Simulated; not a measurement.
Defect migration in ScCu (Pm-3m): Cu vacancy, neutral cell. The step: a nearby Cu atom hops onto the vacant site; the atom moves 3.47 Å along (-1.06, 0.00, 0.00) of the unit cell; the moving atom starts with neighbours Cu at 3.05, 4 Cu at 3.26; 4 Sc at 2.77, 4 Sc at 2.87 Å and ends with Cu at 3.05, 4 Cu at 3.26; 4 Sc at 2.77, 4 Sc at 2.87 Å. DFT values are from the program (plane-wave PAW, 420 eV unless said) in a cell of 36 host sites, spin-restricted, static, with no finite-size correction. Forms of the defect that were not tried may lie lower. For the PBE band: the saddle point's order was not checked, and it lies on a symmetry element of the cell, where a band can be held.

| Level | Forward barrier (eV) | Cost of the band or of the saddle's single point |
|---|---|---|
| CHGNet universal potential (has no charge state), its own band | 1.13 | - |
| PBE, a 2×2×3 k-point mesh shifted by half a step, band relaxed | 2.04 | roughly 40 core-minutes |
| PBE, a 3×3×5 k-point mesh shifted by half a step, same geometries | 2.02 | around 6 core-minutes (rough) |
| r2SCAN at 500 eV, a 2×2×3 k-point mesh shifted by half a step, same geometries | ___ | around 5 core-minutes (rough) |

Question: Some entries are withheld; supply them.

Answer: 
- r2SCAN at 500 eV, a 2×2×3 k-point mesh shifted by half a step, same geometries, Forward barrier (eV): 2.16

The program is a first-principles code.
